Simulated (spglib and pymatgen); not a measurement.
**GdSbPd: one structure**

Space group P6₃mc (No. 186); a = 4.593 Å, b = 4.593 Å, c = 7.525 Å, α = 90.00°, β = 90.00°, γ = 120.00°

| atom | site | symmetry | x | y | z |
|---|---|---|---|---|---|
| Gd | 2a | 3m. | 0.0000 | 0.0000 | 0.4978 |
| Sb | 2b | 3m. | 0.6667 | 0.3333 | 0.2243 |
| Pd | 2b | 3m. | 0.3333 | 0.6667 | 0.3227 |

### Question
List the spots of the zero-order Laue zone for the beam along [011].

### Answer
one of each Friedel pair, out to 0.91 1/Å (kinematic intensities, thin crystal, no double diffraction; above 0.5 % of the strongest):

| hkl | g (1/Å) | d (Å) | I (%) |
|---|---|---|---|
| 100 | 0.251 | 3.977 | 5.3 |
| 1 -1 1 | 0.284 | 3.516 | 14 |
| 0 1 -1 | 0.284 | 3.516 | 14 |
| 200 | 0.503 | 1.989 | 0.9 |
| 1 -2 2 | 0.510 | 1.960 | 7.4 |
| 2 -2 2 | 0.569 | 1.758 | 69 |
| 0 2 -2 | 0.569 | 1.758 | 69 |
| 3 -1 1 | 0.678 | 1.474 | 3.4 |
| 2 1 -1 | 0.678 | 1.474 | 3.4 |
| 3 -2 2 | 0.716 | 1.396 | 44 |
| 1 2 -2 | 0.716 | 1.396 | 44 |
| 300 | 0.754 | 1.326 | 100 |
| 2 -3 3 | 0.776 | 1.289 | 18 |
| 1 -3 3 | 0.776 | 1.289 | 18 |
| 4 -2 2 | 0.911 | 1.098 | 2.2 |
| 2 2 -2 | 0.911 | 1.098 | 2.2 |

Structure: Materials Project mp-21061, relaxed with DFT. By spglib and pymatgen, symprec 0.01 Å.
